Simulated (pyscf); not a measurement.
H₂N–Ga(NH₂)–SH + ammonia (NH₃) -> H₂N–Ga(NH₂)–NH₂ + H₂S, a four-centre exchange (singlet surface; Ga–S, H–N broken, Ga–N, H–S formed). PySCF, gas phase, ωB97X-D3(BJ)/def2-SVP geometries. Energies in eV from the separated reactants.

Small-basis levels: PySCF, no dispersion term, spherical d functions. AM1 to PM7: differences of heats of formation from MOPAC, which are fitted to 298 K values and so differ in kind from electronic energies by zero-point and thermal terms. Cost: rough CPU time at the saddle relative to B3LYP/6-31G*+LANL2DZ, from one job on a shared machine.

```tsv
level	barrier	reaction energy	cost
HF/STO-3G	[?]	+0.44	0.07
HF/3-21G	0.46	+0.29	0.10
MP2/6-31G*+LANL2DZ	0.61	+0.45	0.1
B3LYP/LANL2DZ	[?]	+0.25	1.0
B3LYP/def2-SVP	0.48	+0.57	2
PM3	-0.71	-0.11	–
PM7	0.69	+0.80	–
ωB97M-D3(BJ)/def2-TZVP	[?]	+0.62	–
```

Task: What belongs in the gaps?

Result: 
- HF/STO-3G, barrier: 0.90
- B3LYP/LANL2DZ, barrier: 0.49
- ωB97M-D3(BJ)/def2-TZVP, barrier: 0.66

Against the last row the barrier runs from -1.37 (PM3) to +0.24 eV (HF/STO-3G). At B3LYP/def2-SVP, PM3, PM7 this geometry lies under one side, so the entry may be no barrier of that level: it is a single point on another level's saddle. ωB97M-D3(BJ)/def2-TZVP has limits of its own. On the reactant side the descent ends in an adduct with a Ga–N contact (not fully relaxed), 0.87 eV under the separated species and 1.51 eV under the saddle at ωB97X-D3(BJ)/def2-TZVP. On the product side the descent ends in a complex, 0.27 eV under the separated species and 0.19 eV under the saddle at ωB97X-D3(BJ)/def2-TZVP. What is counted as formed (Ga–N) is already present as a longer contact in the reactant adduct; forming that adduct is a step of its own. One saddle was located; it need not be the lowest between these sides. In the def2 sets elements up to Kr have no core potential.
